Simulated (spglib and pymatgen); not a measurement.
Space group P2₁2₁2₁ (No. 19); a = 4.894 Å, b = 7.169 Å, c = 8.778 Å, α = 90.00°, β = 90.00°, γ = 90.00°

```json
[
 {"atom": "Tb", "site": "4a", "symmetry": "1", "x": "0.0280", "y": "0.8781", "z": "0.3400"},
 {"atom": "C", "site": "4a", "symmetry": "1", "x": "0.4928", "y": "0.0485", "z": "0.1751"},
 {"atom": "O", "site": "4a", "symmetry": "1", "x": "0.0363", "y": "0.1920", "z": "0.3599"},
 {"atom": "O", "site": "4a", "symmetry": "1", "x": "0.4582", "y": "0.4505", "z": "0.2065"},
 {"atom": "O", "site": "4a", "symmetry": "1", "x": "0.2373", "y": "0.0760", "z": "0.1343"},
 {"atom": "O", "site": "4a", "symmetry": "1", "x": "0.6814", "y": "0.1170", "z": "0.0879"}
]
```

Problem. List all atoms of the conventional cell.

Solution. 24 atoms, in fractional coordinates:

```tsv
atom	x	y	z
Tb	0.0280	0.8781	0.3400
Tb	0.4720	0.1219	0.8400
Tb	0.5280	0.6219	0.6600
Tb	0.9720	0.3781	0.1600
C	0.0072	0.9515	0.6751
C	0.4928	0.0485	0.1751
C	0.5072	0.5485	0.3249
C	0.9928	0.4515	0.8249
O	0.0363	0.1920	0.3599
O	0.4637	0.8080	0.8599
O	0.5363	0.3080	0.6401
O	0.9637	0.6920	0.1401
O	0.0418	0.5495	0.7065
O	0.4582	0.4505	0.2065
O	0.5418	0.9505	0.2935
O	0.9582	0.0495	0.7935
O	0.2373	0.0760	0.1343
O	0.2627	0.9240	0.6343
O	0.7373	0.4240	0.8657
O	0.7627	0.5760	0.3657
O	0.1814	0.3830	0.9121
O	0.3186	0.6170	0.4121
O	0.6814	0.1170	0.0879
O	0.8186	0.8830	0.5879
```

Structure: Materials Project mp-1192272, relaxed with DFT. By spglib and pymatgen, symprec 0.01 Å.
